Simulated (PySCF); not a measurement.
These are B3LYP-D3(BJ)/def2-TZVP // B3LYP-D3(BJ)/def2-SVP run with PySCF values and carry that method's errors. Gas-phase values, no solvent. One relaxed conformer stands for a flexible species; it need not be the lowest. B3LYP has the VWN-RPA correlation part, as in Gaussian. Delta-SCF ions had no search for a lower state. Excitations are Tamm–Dancoff values on a coarser integration grid. The basis has no diffuse functions, so Rydberg states are missing or too high.

Reference species (SMILES): `[Br][Sn]([CH2]C)([Br])[Br]` (C–C–Sn–Br torsion 60°) (neutral, multiplicity 1).

```
Item                                           Value
-------------------------------------------  -------
vertical ionisation energy (Delta-SCF)       9.85 eV
T1 excitation (TDA)                          3.79 eV
brightest of the four lowest singlets (TDA)  4.53 eV
```

Changed species: `C[CH2][Sn]([CH2]C)([CH2]C)[CH2]C` (4 of 4 Br replaced by C2H5; the reference has 1 of 4 Br replaced by C2H5).

Q: What does the change do to the vertical ionisation energy (Delta-SCF), T1 excitation (TDA) and brightest of the four lowest singlets (TDA)?

A: the vertical ionisation energy (Delta-SCF) drops by 1.38 eV, to 8.47 eV; the T1 excitation (TDA) goes up by 1.98 eV, to 5.77 eV; the brightest of the four lowest singlets (TDA) rises by 1.75 eV, to 6.28 eV.
